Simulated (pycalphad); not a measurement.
Source of the numbers: pycalphad with the COST 507 light-alloy database (1999); pressure 1 atm. The data set is of 1999 and partly superseded.

Question: How does the equilibrium phase assembly of Sn-1.46Al (at.%) change on cooling from 377 °C to 27 °C?

Answer: 
| T (°C) | phases above | phases below |
|---|---|---|
| 229.9 | liquid | bct (Sn) + liquid |
| 229 ± 1 | bct (Sn) + liquid | bct (Sn) + fcc |
Changes were sought between steps of 10 K, so a narrower field can be missed.
